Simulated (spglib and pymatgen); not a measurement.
```
SmHg2
1.0
    4.95914     0.00000     0.00000
   -2.47957     4.29474     0.00000
    0.00000     0.00000     3.47382
Sm Hg
1 2
Cartesian
  0.00000   0.00000   0.00000
  0.00000   2.86316   1.73691
  2.47957   1.43158   1.73691
```

Compute the reciprocal basis b1, b2, b3 (a_i·b_j = 2π δ_ij).

rows in 1/Å:
```
1.2670  0.7315  0.0000
0.0000  1.4630  0.0000
0.0000  0.0000  1.8087
```

Zone volume 3.353 Å⁻³.

How many irreducible k-points remain of a Γ-centred 8×8×10 mesh, with time reversal?

60 of 640.

Give a standard band path and its points in this reciprocal basis.

This is not unique; one that fits is the path of Hinuma et al. (seekpath, lattice type hP2): Γ–M, M–K, K–Γ, Γ–A, A–L, L–H, H–A, L–M, H–K.

```tsv
point	k1	k2	k3
Γ	0.0000	0.0000	0.0000
M	0.5000	0.0000	0.0000
K	0.3333	0.3333	0.0000
A	0.0000	0.0000	0.5000
L	0.5000	0.0000	0.5000
H	0.3333	0.3333	0.5000
```

The structure is the DFT-relaxed one (GGA, GGA+U or r2SCAN) of Materials Project entry mp-1207109. (spglib and pymatgen; tolerance 0.01 Å.)
